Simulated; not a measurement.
Unnamed-code run on GeO2 (P3_121, 9 atoms in the cell): self-consistent single point.

Level of theory: HSE06, PAW files made with PBE (plane waves; the unnamed code).

```yaml
crystal:
  lattice:
    - [4.95453, 0.00000, 0.00000]
    - [-2.47727, 4.29075, 0.00000]
    - [0.00000, 0.00000, 5.63791]
  atoms:
    - { symbol: Ge, position: [0.55065, 0.55065, 0.00000] }
    - { symbol: Ge, position: [0.44935, 0.00000, 0.33333] }
    - { symbol: Ge, position: [0.00000, 0.44935, 0.66667] }
    - { symbol: O, position: [0.30465, 0.39560, 0.75600] }
    - { symbol: O, position: [0.60440, 0.90905, 0.08933] }
    - { symbol: O, position: [0.09095, 0.69535, 0.42267] }
    - { symbol: O, position: [0.39560, 0.30465, 0.24400] }
    - { symbol: O, position: [0.90905, 0.60440, 0.91067] }
    - { symbol: O, position: [0.69535, 0.09095, 0.57733] }
```

Reference input (self-consistent single point, DFT, HSE06, plane waves, PAW files made with PBE): basis.ecutwfc = 420 eV; kpoints.mp_grid.grid = 4 4 3; hamiltonian.xc = hse06; hamiltonian.pseudopotentials = {kind: paw} (the program's default PAW files); scf.occupations.method = fermi_dirac; scf.occupations.width = 0.01 eV. This run's input differs from it in these lines:

Input for the unnamed code:
```diff
@@ -17,3 +17,3 @@
 basis:
-  ecutwfc: 420.0 eV
+  ecutwfc: 335.0 eV
 kpoints:
```

Log, with long lists cut:

```
   [... inner SCF lines left out ...]
SCF 1 stopped early in 5 iterations: F = -16288.084849 eV  dr2 = 5.15e-4
Functional: x = pbe(κ = 0.804, μ = 0.2195149727645171) + 0.25 (exact − pbe) at short range (hse, ω = 0.20786987370883472 Å⁻¹), c = pbe(β = 0.06672455060314922); HSE06 as pw.x's `hse` composes it (authors' and Libxc's form: `xc: wpbeh`)
Exchange kernel: α = 0.2500, screened, ω = 0.2079 Å⁻¹, Wigner–Seitz truncation, v(0) = 1042.6422 eV·Å³, q-mesh 4×4×3, nearest image of the exchange supercell L = 16.91 Å, pair-density grid 24×24×27, without the augmentation charges, whose exchange [...]
SCF 2 stopped early in 5 iterations: F = -16290.103328 eV  dr2 = 7.35e-6
hybrid outer 1: dexx = +3.598e-2 eV, tail = 3.75e-4 eV
Exchange kernel: α = 0.2500, screened, ω = 0.2079 Å⁻¹, Wigner–Seitz truncation, v(0) = 1042.6422 eV·Å³, q-mesh 4×4×3, nearest image of the exchange supercell L = 16.91 Å, pair-density grid 24×24×27, without the augmentation charges, whose exchange [...]
SCF 3 converged in 5 iterations: F = -16290.104018 eV  dr2 = 2.04e-10
hybrid outer 2: dexx = +1.894e-6 eV, tail = 7.08e-8 eV, Δε = 4.63e-3 eV (about 1.27e-4 eV left of the loop's levels), ΔF = 4.34e-3 eV/Å (tail 7.26e-4)
hybrid SCF converged: 2 outer / 10 inner (+5 warm-up), last move |dexx| = 1.89e-6 eV, tail = 7.08e-8 eV
Stability not checked (fock_operator)
Free energy (F): -16290.104018 eV
Frozen-core exchange: fock
Internal energy: -16290.104018 eV  (E = F + TS)
E sigma→0 (E₀):  -16290.104018 eV
Fermi energy:    5.368282 eV
--- Forces (eV/Å), atoms counted from 1 ---
  atom   1  Ge    -0.01667027    -0.02887375    -0.00000000
  atom   2  Ge     0.03334053    -0.00000000     0.00000000
  atom   3  Ge    -0.01667026     0.02887375     0.00000000
  atom   4  O      0.11475159    -0.10177708    -0.08244658
   [... lines left out ...]
  atom   9  O      0.03076572    -0.15026634     0.08244658
--- Stress (GPa, compression-positive) ---
        4.048041      -0.000000       0.000000
       -0.000000       4.048041      -0.000000
        0.000000      -0.000000       4.207590
  P = ⅓ Tr σ = 4.1012 GPa (41.012 kbar)
  The stress holds the Pulay correction. Without it, at fixed plane waves, as pw.x and ABINIT print it: P = -3.6873 GPa
```

The run converged, with 15 iterations in all over 3 SCF loops. Against the reference run the free energy goes up by 74.9 meV/atom, the pressure goes from 2.62 to 4.10 GPa, the largest force goes from 0.043 to 0.174 eV/Å and the gap on the mesh goes from 5.602 to 5.583 eV.

The starting cell comes from a database of computed structures (which also holds hypothetical and non-ambient phases and stackings), without a prior relaxation at this level. Its lattice was rescaled by a random factor within 2.5 % of one. The unnamed code's pressure includes its estimate of the finite-basis (Pulay) stress. Without the estimate this run gives -3.69 GPa. The cutoff lies below the one recommended for these files.
